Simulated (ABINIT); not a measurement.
**ABINIT run on LiCl (Fm-3m, 2 atoms in the cell): self-consistent single point**

Method of the run: PBEsol, norm-conserving pseudopotentials (PseudoDojo nc-sr-04 PBEsol standard) (plane waves; ABINIT).

The input file:

```
# LiCl, PseudoDojo nc-sr-04 PBEsol standard
pp_dirpath "./"
pseudos "Li.upf, Cl.upf"
acell 6.8888689210 6.8888689210 6.8888689210
rprim
         0.0000000000    0.7071067812    0.7071067812
         0.7071067812    0.0000000000    0.7071067812
         0.7071067812    0.7071067812    0.0000000000
natom 2
ntypat 2
znucl 3 17
typat 1 2
xred
         0.0000000000    0.0000000000    0.0000000000
         0.5000000000    0.5000000000    0.5000000000
ecut 37
occopt 3
tsmear 0.05 eV
nband 10
kptopt 1
ngkpt 7 7 7
nshiftk 1
shiftk 0 0 0
nstep 80
tolvrs 1.0e-12
prtwf 0
prtden 0
prtvol 1
enunit 1
```

The program printed (abridged):

```
 Symmetries : space group Fm -3 m (#225); Bravais cF (face-center cubic)

 -outvars: echo values of preprocessed input variables --------
            acell      6.8888689210E+00  6.8888689210E+00  6.8888689210E+00 Bohr
             ecut      3.70000000E+01 Hartree
           enunit           1
              ixc     -116133
         kptrlatt        7    0    0      0    7    0      0    0    7
          kptrlen      4.82220824E+01
            natom           2
            nband          10
            ngfft          40      40      40
             nkpt          20
            nstep          80
             nsym          48
           ntypat           2
           occopt           3
            rprim      0.0000000000E+00  7.0710678120E-01  7.0710678120E-01
                       7.0710678120E-01  0.0000000000E+00  7.0710678120E-01
                       7.0710678120E-01  7.0710678120E-01  0.0000000000E+00
          spgroup         225
           tolvrs      1.00000000E-12
           tsmear      1.83746627E-03 Hartree
            typat      1  2
             xred      0.0000000000E+00  0.0000000000E+00  0.0000000000E+00
                       5.0000000000E-01  5.0000000000E-01  5.0000000000E-01
            znucl        3.00000   17.00000

== DATASET  1 ==================================================================

 Real(R)+Recip(G) space primitive vectors, cartesian coordinates (Bohr,Bohr^-1):
 R(1)=  0.0000000  4.8711659  4.8711659  G(1)= -0.1026448  0.1026448  0.1026448
 R(2)=  4.8711659  0.0000000  4.8711659  G(2)=  0.1026448 -0.1026448  0.1026448
 R(3)=  4.8711659  4.8711659  0.0000000  G(3)=  0.1026448  0.1026448 -0.1026448
 Unit cell volume ucvol=  2.3116856E+02 bohr^3
 Angles (23,13,12)=  6.00000000E+01  6.00000000E+01  6.00000000E+01 degrees

 getcut: wavevector=  0.0000  0.0000  0.0000  ngfft=  40  40  40
         ecut(hartree)=     37.000   => boxcut(ratio)=   2.12054

12 -116133 1 -1 1944                          pspcod,pspxc,lmax,lloc,mmax
     nproj     2     2     0

12 -116133 2 -1 1028                          pspcod,pspxc,lmax,lloc,mmax
     nproj     2     2     2

   1.15638008E+02                                ecore*ucvol(ha*bohr**3)

_setup2: Arith. and geom. avg. npw (full set) are    2484.434    2484.414

--- !BeginCycle
solver: {iscf: 7, nstep: 80, nline: 4, wfoptalg: 0, }
tolerances: {tolvrs: 1.00E-12, }
...

     iter   Etot(hartree)      deltaE(h)  residm     vres2
 ETOT  1  -23.634458773512    -2.363E+01 5.358E-02 2.440E+01
 ETOT  2  -23.647324874598    -1.287E-02 2.563E-03 2.338E+00
 ETOT  3  -23.647619297602    -2.944E-04 5.336E-04 6.520E-02
 ETOT  4  -23.647622414408    -3.117E-06 7.447E-05 2.746E-03
 ETOT  5  -23.647622501574    -8.717E-08 1.983E-04 2.737E-05
 ETOT  6  -23.647622503538    -1.964E-09 5.875E-05 6.613E-07
 ETOT  7  -23.647622503561    -2.273E-11 1.774E-04 1.019E-08
 ETOT  8  -23.647622503561    -4.370E-13 4.357E-05 4.670E-11
 ETOT  9  -23.647622503561     3.126E-13 1.249E-04 3.149E-13

 At SCF step    9       vres2   =  3.15E-13 < tolvrs=  1.00E-12 =>converged.

 Cartesian components of stress tensor (hartree/bohr^3)
  sigma(1 1)=  5.78262608E-05  sigma(3 2)=  0.00000000E+00
  sigma(2 2)=  5.78262608E-05  sigma(3 1)=  0.00000000E+00
  sigma(3 3)=  5.78262608E-05  sigma(2 1)=  0.00000000E+00

 ----iterations are completed or convergence reached----

 reduced coordinates (array xred) for    2 atoms
       0.000000000000      0.000000000000      0.000000000000
       0.500000000000      0.500000000000      0.500000000000
 cartesian forces (eV/Angstrom) at end:
    1     -0.00000000000000    -0.00000000000000    -0.00000000000000
    2     -0.00000000000000    -0.00000000000000    -0.00000000000000
 frms,max,avg= 0.0000000E+00 0.0000000E+00   0.000E+00  0.000E+00  0.000E+00 e/A
 length scales=  6.888868921000  6.888868921000  6.888868921000 bohr
              =  3.645432425957  3.645432425957  3.645432425957 angstroms
 Fermi (or HOMO) energy (eV) =   2.18701   Average Vxc (eV)=  -8.90249
 Eigenvalues (   eV  ) for nkpt=  20  k points:
 kpt#   1, nband= 10, wtk=  0.00292, kpt=  0.0000  0.0000  0.0000 (reduced coord)
 -42.72340  -13.21062    0.12667    0.12667    0.12667    6.17079   11.77308   11.77308
  11.77308   14.37493
 prteigrs : prtvol=0 or 1, do not print more k-points.

--- !EnergyTerms
comment             : Components of total free energy in Hartree
kinetic             :  1.07544860331987E+01
hartree             :  3.81125929100883E+00
xc                  : -6.10992734985137E+00
Ewald energy        : -1.59967236805157E+01
psp_core            :  5.00232423047145E-01
local_psp           : -1.43520452101067E+01
non_local_psp       : -2.25490401034161E+00
internal            : -2.36476225035607E+01
'-kT*entropy'       :  7.83995577207978E-16
total_energy        : -2.36476225035607E+01
total_energy_eV     : -6.43484533320765E+02
band_energy         : -4.32179724030764E+00
...

-Cartesian components of stress tensor (GPa)         [Pressure= -1.7013E+00 GPa]
- sigma(1 1)=  1.70130704E+00  sigma(3 2)=  0.00000000E+00
- sigma(2 2)=  1.70130704E+00  sigma(3 1)=  0.00000000E+00
- sigma(3 3)=  1.70130704E+00  sigma(2 1)=  0.00000000E+00

 Calculation completed.
```

The run converged in 9 iterations.

The starting cell has typed, rounded lattice constants, without a prior relaxation at this level. Its lattice was rescaled by up to half a per cent.
